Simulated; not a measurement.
## The 1T-SnTe2 bilayer (AA) between two gates

How do the bands of the 1T-SnTe2 bilayer (AA) follow a displacement field between two gates?

Main program and level: unnamed code; plane-wave DFT, PBE-D3(BJ), built-in PAW.

## (1) The structure

The cell holds 6 atoms: 4 Te and 2 Sn. Its edges and angles: a = 3.785 Å, b = 3.785 Å, c = 49.605 Å, α = 90.0°, β = 90.0°, γ = 120.0°. Regions: layer 1: 1T-SnTe2, 3 atoms (2 Te and 1 Sn); layer 2: 1T-SnTe2, 3 atoms (2 Te and 1 Sn). Vacuum lies along c.

## (2) Relaxation

The starting cell is a guess, so the in-plane lattice and the atoms are relaxed first, with the slab cut off from its images along the normal.

Contents of input.yaml:

```yaml
crystal:
  lattice:
    - [3.784553, 0.0, 0.0]
    - [-1.8922765, 3.27751904, 0.0]
    - [0.0, 0.0, 49.6046922056]
  atoms:
    - { symbol: Te, position: [0.6666666667, 0.3333333333, 0.406211572] }
    - { symbol: Sn, position: [0.0, 0.0, 0.4364742949] }
    - { symbol: Te, position: [0.3333333333, 0.6666666667, 0.4667370177] }
    - { symbol: Te, position: [0.6666666667, 0.3333333333, 0.5332629823] }
    - { symbol: Sn, position: [0.0, 0.0, 0.5635257051] }
    - { symbol: Te, position: [0.3333333333, 0.6666666667, 0.593788428] }
  periodic: [true, true, false]
kpoints:
  mp_grid: { grid: [12, 12, 1] }
hamiltonian:
  xc: pbe
  dispersion: d3bj
scf:
  occupations: { method: fermi_dirac, width: 0.05 }
  convergence: { dr2_threshold: 1.0e-09 }
relax:
  f_tol: 0.004
  max_steps: 90
  cell: {}
output:
  write_potential: true
  write_density: true
  volumetric_format: npy
```

Run with:

```
> dft run input.yaml --threads 4 --pin off --max-ram 8192MiB --backend cpu --events-out ev --progress --plain --runs-dir out
```

Numbers of over 12 decimals in the logs are rounded to 6 here.

Output:

```text
Warning: relax.cell: scf.convergence.dr2_threshold = 1e-9 eV is looser than the 1.60999855816e-10 eV advised for a relaxation that steers and ends on the stress (1e-10 eV for each atom of the cell: 6, times the square of relax.cell.stress_2d_tol = 0.05 N/m over 19.3 Å (the atoms' height at the walk's start and 5 Å past either face), 2.590e-2 GPa, over a crystal's default 0.05). What an SCF threshold leaves in a stress goes as its square root, and in the free energy as the threshold itself, and one threshold admits the most on a small cell: [figures from the program's tests cut] Set scf.convergence.dr2_threshold to 1.60999855816e-10 eV or tighter. [rest of the remark cut]
Engine: dft, x86_64-unknown-linux-gnu
Pseudopotentials: kind: paw
Pseudopotential: Te, paw, valence charge 16, recommended cutoff 420 eV (normal), Te.paw
Pseudopotential: Sn, paw, valence charge 14, recommended cutoff 420 eV (normal), Sn.paw
Functional definition: PBE
  parameter kappa = 0.804
  parameter beta = 0.066725
  exchange = pbe_x(kappa = kappa, mu = beta*pi^2/3)
  correlation = pbe_c(beta = beta)
Crystal: 6 atoms, lattice volume = 615.294 Å³
Basis set: ecut = 420 eV, 12081 PW (Γ), exchange–correlation on 54×54×720 points (8 copies of the dense FFT grid, shifted against one another)
Bands: 56, of which v1, the nominal top of the filled ones, is band 46 counted from 1 (45 counted from 0)
Symmetry: 12 space group operations
Space group: P-3m1 (ITA 164), of the structure as read, at distance tolerance 8.5e-5 Å
k-points: 19 of 144
Non-local potential: Te, projectors of the file, l = 0: 2, l = 1: 2, l = 2: 2, l = 3: 2
Non-local potential: Sn, projectors of the file, l = 0: 2, l = 1: 2, l = 2: 2, l = 3: 2
PAW form: soft (Blöchl's): semilocal exchange-correlation on the pseudo side does not see the compensation charge
PAW one-centre angular grid: Te, 590 points (default); XC on 64 Gauss nodes
PAW one-centre angular grid: Sn, 590 points (default); XC on 64 Gauss nodes
Initial density: superposition of atomic densities (neutral atoms: chi_scale 0, normalization atom), corrected by the library's trained network
Initial wavefunctions: pseudopotential atomic-orbital guess
Functional: x = pbe(κ = 0.804, μ = 0.219515), c = pbe(β = 0.066725)
SCF iter   1: F=—  HF=-39966.693899 eV  |F-HF|=—  |Δ(HF+E_count)|=         —  Δρ=1.29e-3  dr2=1.02e-1  ethr=1.77e-3  ⟨swp⟩=17.0  Hψ=7371  notcnv=0  defer=17
preconditioner: auto → LDOS  [metal: Δε(μ)=0.018 eV  Ē_g=9.738 eV  σ=0.050 eV  W_gap=0.09  n_scr=84 (ndim 8)  ℏωp=8.5 eV  f_vac=0.732  D(μ)=1.96/eV (n_scr^D=10)  β→1.0]
SCF iter   2: F=—  HF=-39966.699137 eV  |F-HF|=—  |Δ(HF+E_count)|=   5.24e-3  Δρ=1.56e-3  dr2=7.05e-2  ethr=1.11e-4  ⟨swp⟩=4.6  Hψ=2615  notcnv=0  defer=59
SCF iter   3: F=—  HF=-39966.684742 eV  |F-HF|=—  |Δ(HF+E_count)|=   1.44e-2  Δρ=2.54e-4  dr2=5.17e-4  ethr=7.67e-5  ⟨swp⟩=3.2  Hψ=2025  notcnv=0  defer=59
SCF iter   4: F=—  HF=-39966.684892 eV  |F-HF|=—  |Δ(HF+E_count)|=   1.50e-4  Δρ=9.03e-5  dr2=6.38e-5  ethr=5.62e-7  ⟨swp⟩=3.7  Hψ=2303  notcnv=0  defer=59
SCF iter   5: F=—  HF=-39966.684866 eV  |F-HF|=—  |Δ(HF+E_count)|=   2.57e-5  Δρ=3.07e-5  dr2=1.23e-5  ethr=6.93e-8  ⟨swp⟩=3.0  Hψ=2237  notcnv=0  defer=59
SCF iter   6: F=—  HF=-39966.684868 eV  |F-HF|=—  |Δ(HF+E_count)|=   1.35e-6  Δρ=9.38e-6  dr2=8.33e-7  ethr=1.34e-8  ⟨swp⟩=3.2  Hψ=2180  notcnv=0  defer=59
SCF iter   7: F=—  HF=-39966.684889 eV  |F-HF|=—  |Δ(HF+E_count)|=   2.12e-5  Δρ=3.36e-6  dr2=1.06e-7  ethr=9.06e-10  ⟨swp⟩=3.2  Hψ=2268  notcnv=0  defer=59
SCF iter   8: F=—  HF=-39966.684889 eV  |F-HF|=—  |Δ(HF+E_count)|=   1.47e-7  Δρ=8.34e-7  dr2=3.13e-9  ethr=1.15e-10  ⟨swp⟩=3.7  Hψ=2250  notcnv=0  defer=59
SCF iter   9: F=-39966.684889 eV  HF=-39966.684889 eV  |F-HF|=1.32e-9  |Δ(HF+E_count)|=   1.75e-8  Δρ=2.60e-7  dr2=3.50e-10  ethr=1.09e-12  ⟨swp⟩=12.8  Hψ=8092  notcnv=0
SCF 1 converged in 9 iterations: F = -39966.684889 eV  dr2 = 3.50e-10
  greatest PAW one-centre occupation: 0.998 electrons in one spin orbital (limit 2), on the Te atom at site 3 (counted from 0), in its partial waves of l = 2
relax step   1: F+E_penalty+E_count = -39966.68488926 eV  Δ(F+E_penalty+E_count) = +0.000e0 eV  max|allowed force component| = 4.968e0 eV/Å  Δτ_max = 0.0000 Å  P = +35.234 N/m  Ω = 615.294 Å³  fix = [c, alpha, beta]  reactions: c +0.000 N/m  (9 SCF iters, accepted)
Crystal: 6 atoms, lattice volume = 633.109 Å³
Basis set: ecut = 420 eV, 12333 PW (Γ), exchange–correlation on 54×54×720 points (8 copies of the dense FFT grid, shifted against one another)
Initial density: handed on by an earlier stage of this run
Initial wavefunctions: those handed on with the density
iter 1 solved again at ethr=1.07e-4 eV; its pass at ethr=3.10e-3 eV (dr2=9.83e-2 eV) is discarded
SCF iter   1: F=—  HF=-39969.788592 eV  |F-HF|=—  |Δ(HF+E_count)|=         —  Δρ=4.17e-3  dr2=9.87e-2  ethr=1.07e-4  ⟨swp⟩=5.0  Hψ=6605  notcnv=0  defer=1
preconditioner: auto → LDOS  [metal: Δε(μ)=0.110 eV  Ē_g=9.137 eV  σ=0.050 eV  W_gap=0.48  n_scr=84 (ndim 8)  ℏωp=8.3 eV  f_vac=0.724  D(μ)=1.94/eV (n_scr^D=10)  β→1.0]
SCF iter   2: F=—  HF=-39969.777455 eV  |F-HF|=—  |Δ(HF+E_count)|=   1.11e-2  Δρ=1.47e-3  dr2=1.81e-2  ethr=1.07e-4  ⟨swp⟩=3.9  Hψ=2727  notcnv=0  defer=4
SCF iter   3: F=—  HF=-39969.772703 eV  |F-HF|=—  |Δ(HF+E_count)|=   4.75e-3  Δρ=5.06e-4  dr2=3.96e-3  ethr=1.96e-5  ⟨swp⟩=2.8  Hψ=2383  notcnv=0  defer=9
SCF iter   4: F=—  HF=-39969.771747 eV  |F-HF|=—  |Δ(HF+E_count)|=   9.57e-4  Δρ=1.17e-4  dr2=1.93e-4  ethr=4.30e-6  ⟨swp⟩=3.0  Hψ=2327  notcnv=0  defer=9
SCF iter   5: F=—  HF=-39969.771703 eV  |F-HF|=—  |Δ(HF+E_count)|=   4.39e-5  Δρ=2.49e-5  dr2=5.36e-6  ethr=2.10e-7  ⟨swp⟩=3.0  Hψ=2204  notcnv=0  defer=10
SCF iter   6: F=—  HF=-39969.771722 eV  |F-HF|=—  |Δ(HF+E_count)|=   1.86e-5  Δρ=8.22e-6  dr2=5.21e-7  ethr=5.82e-9  ⟨swp⟩=3.6  Hψ=2362  notcnv=0  defer=10
SCF iter   7: F=—  HF=-39969.771722 eV  |F-HF|=—  |Δ(HF+E_count)|=   3.49e-7  Δρ=1.65e-6  dr2=3.02e-8  ethr=5.66e-10  ⟨swp⟩=2.9  Hψ=2157  notcnv=0  defer=10
SCF iter   8: F=—  HF=-39969.771722 eV  |F-HF|=—  |Δ(HF+E_count)|=   1.78e-8  Δρ=6.04e-7  dr2=4.58e-9  ethr=3.28e-11  ⟨swp⟩=3.4  Hψ=2432  notcnv=0  defer=9
SCF iter   9: F=-39969.771722 eV  HF=-39969.771722 eV  |F-HF|=1.50e-9  |Δ(HF+E_count)|=   4.29e-9  Δρ=1.45e-7  dr2=1.41e-10  ethr=1.09e-12  ⟨swp⟩=12.1  Hψ=7432  notcnv=0
SCF 2 converged in 9 iterations: F = -39969.771722 eV  dr2 = 1.41e-10
[...]
relax step   5: F+E_penalty+E_count = -39970.85345103 eV  Δ(F+E_penalty+E_count) = -2.245e-2 eV  max|allowed force component| = 1.187e-1 eV/Å  Δτ_max = 0.0523 Å  P = +0.435 N/m  Ω = 720.243 Å³  energy of the carried Pulay correction = -9.262e-3 eV  fix = [c, alpha, beta]  reactions: c +0.000 N/m  (9 SCF iters, accepted)
relax step   6: F+E_penalty+E_count = -39970.87229068 eV  Δ(F+E_penalty+E_count) = -1.884e-2 eV  max|allowed force component| = 2.073e-1 eV/Å  Δτ_max = 0.1915 Å  P = +0.198 N/m  Ω = 740.863 Å³  energy of the carried Pulay correction = -1.091e-2 eV  fix = [c, alpha, beta]  reactions: c +0.000 N/m  (9 SCF iters, accepted)
relax step   7: F+E_penalty+E_count = -39970.87380043 eV  Δ(F+E_penalty+E_count) = -1.510e-3 eV  max|allowed force component| = 8.490e-2 eV/Å  Δτ_max = 0.0900 Å  P = -0.109 N/m  Ω = 737.056 Å³  energy of the carried Pulay correction = -1.061e-2 eV  fix = [c, alpha, beta]  reactions: c -0.000 N/m  (9 SCF iters, accepted)
relax step   8: F+E_penalty+E_count = -39970.88088488 eV  Δ(F+E_penalty+E_count) = -7.084e-3 eV  max|allowed force component| = 6.359e-3 eV/Å  Δτ_max = 0.0828 Å  P = -0.117 N/m  Ω = 746.613 Å³  energy of the carried Pulay correction = -1.137e-2 eV  fix = [c, alpha, beta]  reactions: c -0.000 N/m  (8 SCF iters, accepted)
relax step   9: F+E_penalty+E_count = -39970.88109199 eV  Δ(F+E_penalty+E_count) = -2.071e-4 eV  max|allowed force component| = 1.407e-3 eV/Å  Δτ_max = 0.0026 Å  P = +0.005 N/m  Ω = 745.507 Å³  energy of the carried Pulay correction = -1.128e-2 eV  fix = [c, alpha, beta]  reactions: c +0.000 N/m  (6 SCF iters, accepted)
relax step  10: F+E_penalty+E_count = -39970.89062719 eV  Δ(F+E_penalty+E_count) = -9.535e-3 eV  max|allowed force component| = 1.192e-3 eV/Å  Δτ_max = 0.0000 Å  P = +0.075 N/m  Ω = 745.507 Å³  fix = [c, alpha, beta]  reactions: c +0.000 N/m  stress off target by 7.51e-2 N/m on what of the cell is left free  SCF on the basis re-selected at this cell (its energy is not comparable with the rows above)  (6 SCF iters)
relax step  11: F+E_penalty+E_count = -39970.89065025 eV  Δ(F+E_penalty+E_count) = -2.306e-5 eV  max|allowed force component| = 3.457e-3 eV/Å  Δτ_max = 0.0059 Å  P = +0.015 N/m  Ω = 746.983 Å³  energy of the carried Pulay correction = -7.325e-5 eV  fix = [c, alpha, beta]  reactions: c +0.000 N/m  (7 SCF iters, accepted)
iter 1 solved again at ethr=1.64e-6 eV; its pass at ethr=3.10e-3 eV (dr2=1.50e-3 eV) is discarded
SCF iter   1: F=—  HF=-39970.889537 eV  |F-HF|=—  |Δ(HF+E_count)|=         —  Δρ=3.01e-5  dr2=1.51e-7  ethr=1.64e-6  ⟨swp⟩=5.7  Hψ=10457  notcnv=0
eigensolver tolerance schedule: the retry pair's looser diagonalisation over-reported the residual by 9969.58 of it (diagonalisation noise at an unbounded share of the residual, at the tolerance the schedule requests for it); recorded, not acted on — ethr = c·dr2/N_el stays at c = 1.0e-1
preconditioner: auto → LDOS  [metal: Δε(μ)=0.094 eV  Ē_g=8.390 eV  σ=0.050 eV  W_gap=0.43  n_scr=108 (ndim 8)  ℏωp=7.7 eV  f_vac=0.732  D(μ)=3.53/eV (n_scr^D=14)  β→1.0]
SCF iter   2: F=—  HF=-39970.890726 eV  |F-HF|=—  |Δ(HF+E_count)|=   1.19e-3  Δρ=1.14e-6  dr2=1.68e-8  ethr=1.64e-10  ⟨swp⟩=5.2  Hψ=3053  notcnv=0
SCF iter   3: F=—  HF=-39970.890725 eV  |F-HF|=—  |Δ(HF+E_count)|=   4.30e-7  Δρ=5.80e-7  dr2=2.77e-9  ethr=1.82e-11  ⟨swp⟩=3.2  Hψ=2183  notcnv=0
SCF iter   4: F=-39970.890726 eV  HF=-39970.890726 eV  |F-HF|=8.18e-9  |Δ(HF+E_count)|=   4.27e-7  Δρ=1.10e-7  dr2=9.90e-11  ethr=1.09e-12  ⟨swp⟩=19.0  Hψ=8621  notcnv=0
SCF 12 converged in 4 iterations: F = -39970.890726 eV  dr2 = 9.90e-11
relax step  12: F+E_penalty+E_count = -39970.89072560 eV  Δ(F+E_penalty+E_count) = -7.535e-5 eV  max|allowed force component| = 3.460e-3 eV/Å  Δτ_max = 0.0000 Å  P = +0.015 N/m  Ω = 746.983 Å³  fix = [c, alpha, beta]  reactions: c +0.000 N/m  stress off target by 1.47e-2 N/m on what of the cell is left free  SCF on the basis re-selected at this cell (its energy is not comparable with the rows above)  (4 SCF iters)
basis re-selected at this cell: Δ(F+E_penalty+E_count) = -7.535e-5 eV, ΔP = -0.000 N/m vs the last step (what re-selecting the basis moved, of the pressure what is left beyond the Pulay correction that the steps carried, after the strain that the cell walked since its last selection, with what the two solves' SCF thresholds leave and, on support functions, any second-order correction that the steps lacked; it is no m [...]
WARN: The input density's exchange-correlation potential varies sharply where the density is thin. Do not read a vacuum level from v_tot or v_xc, or from such a field of the output density. On a cell that repeats whose density bears no net charge and no dipole along the vacuum's axis use v_es (v_loc + v_h of the components); under efield.dipole_correction with no amplitude use v_es + v_field, which holds any external [...]
SCF converged after 4 iterations
Free energy (F): -39970.890726 eV
Harris-Foulkes:  -39970.890726 eV  (|F-HF|=8.18e-9)
Internal energy: -39970.862228 eV  (E = F + TS)
E sigma→0 (E₀):  -39970.876477 eV
Entropy (-TS):   -0.028498 eV (-4.750 meV/atom)
Fermi energy:    -4.916690 eV
--- Per-component energies (eV) ---
  E_band       = -2510.421316
  E_kinetic    = 1095.185140
  E_local      = -442885.831467  (includes V_loc(G=0)·N_el)
  E_nonlocal   = -1304.496021
  E_hartree    = 221713.518200
  E_xc         = -1260.527871
  E_vxc        = -606.535932  (∫ρ·V_xc dr)
  E_paw        = -26925.483591  (= ΣΔE_a)
  E_vpaw       = -2235.781203  (= ΣTr[D̂ρ^β])
  E_aug_tail   = -0.000833  (compensation charges beyond the density's cutoff)
  E_ewald      = 209598.939076
  E_disp       = -2.164860  (pairwise vdW)
  E_smearing   = -0.028498  (= −TS)
  E_closure    = -0.000000  (closes the sum)
  Σ components = -39970.890726   (vs F -39970.890726, Δ=0.00e0)
--- Forces (eV/Å), atoms counted from 1 ---
  atom   1  Te     0.00000000    -0.00000000    -0.00017061
  atom   2  Sn     0.00000000     0.00000000     0.00346049
  atom   3  Te     0.00000000     0.00000000    -0.00190484
  atom   4  Te    -0.00000000    -0.00000000     0.00190484
  atom   5  Sn    -0.00000000     0.00000000    -0.00346049
  atom   6  Te     0.00000000     0.00000000     0.00017061
  max |Σ_I F_I| component: 2.31e-18 eV/Å
--- 2D stress c σ (N/m, compression-positive) ---
        0.014716      -0.000000       0.000000
       -0.000000       0.014716      -0.000000
        0.000000      -0.000000       0.000000
  P = ½ c Tr σ = 0.0147 N/m
--- Band table (eV; the first three rows and the last of 19) ---
  k-point 0: bands = [... 42 lower, -5.5294, -5.5294, -5.1623, -5.1623, -4.6084, -3.7189, -2.7328, -2.3126, ... 6 higher]
  k-point 1: bands = [... 42 lower, -5.6155, -5.5519, -5.3813, -5.0765, -4.0171, -3.7408, -2.5313, -2.1822, ... 6 higher]
  k-point 2: bands = [... 42 lower, -6.2722, -5.6770, -4.9999, -4.9899, -4.4438, -3.5759, -2.2768, -1.8802, ... 6 higher]
  k-point 18: bands = [... 42 lower, -6.9976, -6.9976, -5.4085, -5.3192, -5.3192, -3.8022, -1.5509, -1.5509, ... 6 higher]
  the weakly bound empty levels are not read free of the cell's end (no_gap_told)
--- Relaxed structure (10 steps of the walk, 10 accepted, 2 SCFs on fresh bases) ---
  F+E_penalty+E_count = -39970.89072560 eV   max|allowed force component| = 3.460e-3 eV/Å   (the final SCF, on the basis selected at the relaxed cell)
  cell:  # Å, volume = 746.9829 Å³
    - [4.169929, 0, 0]
    - [-2.084964, 3.611264, 0]
    - [0, 0, 49.6046922056]
  atoms:
    - { symbol: Te, position: [0.666667, 0.333333, 0.405393] }
    - { symbol: Sn, position: [1.0705235243828866e-18, 2.1410470487657743e-18, 0.440297] }
    - { symbol: Te, position: [0.333333, 0.666667, 0.477161] }
    - { symbol: Te, position: [0.666667, 0.333333, 0.522839] }
    - { symbol: Sn, position: [-1.0705235243828858e-18, -2.141047048765774e-18, 0.559703] }
    - { symbol: Te, position: [0.333333, 0.666667, 0.594607] }
```

It took 97 s on 4 threads of Intel Xeon Platinum 8375C at 2.90GHz (Ice Lake), shared host; peak memory 1.8 GiB; 6.3 min of CPU time.

The steps of the relaxation:

```tsv
step	energy less that of the first step (eV)	largest force component (eV/Å)	volume (Å³)
1	0.0000	4.9684	615.29
2	-3.0868	1.7857	633.11
3	-3.9649	0.7258	680.73
4	-4.1461	0.2121	706.67
5	-4.1686	0.1187	720.24
6	-4.1874	0.2073	740.86
7	-4.1889	0.0849	737.06
8	-4.1960	0.0064	746.61
9	-4.1962	0.0014	745.51
10*	-4.2057	0.0012	745.51
11	-4.2058	0.0035	746.98
12*	-4.2058	0.0035	746.98
```

Relaxation steps marked * repeat the geometry before them on a plane-wave basis chosen anew for their cell, so energy and pressure can jump there.

Forces are held to the 12 operations that the run works with; a distortion that breaks them can't arise in this run.

```tsv
cell as run	before	after	change
a (Å)	3.785	4.170	+10.2 %
b (Å)	3.785	4.170	+10.2 %
```

The atoms that moved most (Å, along periodic axes as changes of fractional coordinates times the final cell, across vacuum about the mean position):

```tsv
atom	dx	dy	dz	length
Te4	0.000	0.000	-0.517	0.517
Te3	0.000	0.000	0.517	0.517
Sn2	0.000	0.000	0.190	0.190
Sn5	0.000	0.000	-0.190	0.190
Te1	0.000	0.000	-0.041	0.041
Te6	0.000	0.000	0.041	0.041
```

The relaxed structure:

```cif
data_structure
_symmetry_space_group_name_H-M 'P 1'
_symmetry_Int_Tables_number 1
_cell_length_a 4.1699
_cell_length_b 4.1699
_cell_length_c 49.6047
_cell_angle_alpha 90.000
_cell_angle_beta 90.000
_cell_angle_gamma 120.000
_cell_volume 746.98
loop_
_atom_site_label
_atom_site_type_symbol
_atom_site_fract_x
_atom_site_fract_y
_atom_site_fract_z
_atom_site_occupancy
Te1 Te 0.66667 0.33333 0.40539 1
Sn2 Sn 0.00000 0.00000 0.44030 1
Te3 Te 0.33333 0.66667 0.47716 1
Te4 Te 0.66667 0.33333 0.52284 1
Sn5 Sn 0.00000 0.00000 0.55970 1
Te6 Te 0.33333 0.66667 0.59461 1
```

This step gave:

```
energy at zero smearing : -39970.8765 eV
```

The lattice constant a goes from 3.785 to 4.170 Å.

(Part 1 of 3 ends here.)

[Logs are printed without paths, hosts, clocks, repeated set-up lines and the standing remarks that a program may print on its own settings, such as how far it seeks lower states.]

[Hosts, paths, dates, database ids (printed as entryN), source tags and the programs' standing remarks are cut or masked in the printed files.]

[Maps of the electrostatic potential energy from the program leave out the sawtooth potential of an applied field or a dipole correction, so their vacuum need not be flat; planar profiles and work functions include it.]
